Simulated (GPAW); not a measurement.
A computed N K-edge spectrum of one site in a crystal of N, Ta and Ti, with its zero at a photon energy of about 397.8 eV (raw 405.7 eV, less 7.8 eV of added terms; uncertain by a few eV). Method: GPAW, PBE, excited-electron core hole (neutral cell) in a small cell, dipole transitions, broadening that rises with energy, without spin-orbit coupling.

Energy from the lowest empty level; intensity scaled to a mean of 1 over the first 20 eV:

```csv
E (eV),intensity
-2.0,0.00
-1.4,0.00
-0.8,0.03
-0.2,0.41
0.4,1.20
1.0,1.66
1.6,2.31
2.2,1.84
2.8,1.10
3.4,1.02
4.0,1.19
4.6,1.21
5.2,1.09
5.8,0.88
6.4,0.93
7.0,1.05
7.6,1.02
8.2,0.96
8.8,0.98
9.4,1.07
10.0,1.13
10.6,1.22
11.2,1.40
11.8,1.53
12.4,1.47
13.0,1.20
13.6,0.83
14.2,0.53
14.8,0.37
15.4,0.37
16.0,0.45
16.6,0.55
17.2,0.60
17.8,0.59
18.4,0.52
19.0,0.45
19.6,0.40
20.2,0.36
20.8,0.34
21.4,0.32
22.0,0.31
22.6,0.31
23.2,0.32
23.8,0.35
24.4,0.40
25.0,0.48
25.6,0.59
26.2,0.71
26.8,0.84
27.4,0.96
28.0,1.07
28.6,1.18
29.2,1.28
29.8,1.36
```

**Question.** Which coordination does this site have?

A K edge sees empty p states; the first features are N p mixed into the empty d states of the Ta and Ti neighbours, and the broad ones above probably into the cations' higher empty bands. It is atom 2 of rock-salt (TiN)1-x(TaN)x, x = 0.125, with 1 Ti at 2.11 Å, 4 Ti at 2.13 Å and 1 Ta at 2.14 Å (octahedral). Its main maxima below 24 eV lie at 1.7 eV (2.34), 4.3 eV (1.22), 7.1 eV (1.05), 11.9 eV (1.54) and 17.4 eV (0.61). A near-edge spectrum doesn't fix the structure by itself; it is matched against candidates. The holes are only 6.0 Å apart, so the shape is probably not converged with cell size; no larger cell was run here.

Wall times in the study that this comes from, which may hold more runs than are used here (GPAW, PBE, TaTi7N8, 16 atoms, cutoff 500 eV), all on 4 MPI ranks of Arm Neoverse V2, shared host:

| run | k-mesh | spectrum's k-mesh | empty bands | core hole | wall time |
| --- | --- | --- | --- | --- | --- |
| SCF | 4×4×4 | – | – | – | 2.3 min |
| core-level spectrum | 5×5×5 | 6×6×6 | 121 | XCH | 11 min |

[Banner, clock and machine lines of the logs are left out without a mark of their own.]

[Logs are printed without paths, hosts, clocks, repeated set-up lines and the standing remarks that a program may print on its own settings, such as how far it seeks lower states.]

[Hosts, paths, dates, database ids (printed as entryN), source tags and the programs' standing remarks are cut or masked in the printed files.]

[Lists of maxima count a maximum above −3 eV only where it reaches 4 % of the highest in the window and stands out from its surroundings by 2 % of it (1.5 % where it reaches 55 %); shoulders and weaker maxima are passed over, and of the rest the first, up to two pre-edge ones and the few strongest are named.]
